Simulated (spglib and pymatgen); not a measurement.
CoAgO₂ structure problem

A powder of CoAgO$_{2}$ is hexagonal.

Simulated powder pattern, Co Kα, λ = 1.79026 Å (kinematic, ideal powder, no thermal factors, no anomalous dispersion; the 18 strongest lines at most, above 1 %, up to 2θ = 90°):

```
2θ (°)  I/Imax (%)
------  ----------
16.51           14
33.37           77
40.62          100
41.74           74
43.27           27
45.17           44
47.42           25
59.22           33
62.76           28
66.52           11
70.09          8.7
70.49           19
72.06           39
74.67           15
81.77           36
86.15           11
86.89          8.8
89.25          6.7
```

Assign Miller indices and find the cell.

Centring P, a = b = 3.0438 Å, c = 24.9407 Å, α = β = 90.00°, γ = 120.00°. Lines: 16.51° (0004), 33.37° (0008), 40.62° (1 0 -1 2), 41.74° (1 0 -1 3), 43.27° (1 0 -1 4), 45.17° (1 0 -1 5), 47.42° (1 0 -1 6), 59.22° (1 0 -1 10), 62.76° (1 0 -1 11), 66.52° (1 0 -1 12), 70.09° (0 0 0 16), 70.49° (1 0 -1 13), 72.06° (1 1 -2 0), 74.67° (1 0 -1 14), 81.77° (1 1 -2 8), 86.15° (2 0 -2 2), 86.89° (2 0 -2 3), 89.25° (2 0 -2 5). The structure behind the pattern has space group P6₃/mmc (No. 194); the lines alone need not fix it.

Structure: Materials Project mp-1106049, relaxed with DFT. (spglib and pymatgen; tolerance 0.01 Å.)
